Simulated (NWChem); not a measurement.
|  | SMILES | formula | geometry optimised at |
|---|---|---|---|
| A | N#C/C=C\[SiH2]F | C3H4FNSi | B3LYP/6-31G* (spherical d) |
| B | Cc1ccccc1 | C7H8 | PBE0/def2-SVP |
| C | [SiH2](CF)N=C=O | C2H4FNOSi | PBE0/def2-SVP |
| D | OB(N)N | BN2H5O | PBE0/def2-SVP |

Q: Rank by dipole moment, lowest first, as NWChem gives it at Hartree-Fock/STO-3G. Flexible species stand in one conformer each, which need not be the lowest.

A: B (0.26 D), D (1.58 D), A (2.31 D), C (3.19 D)
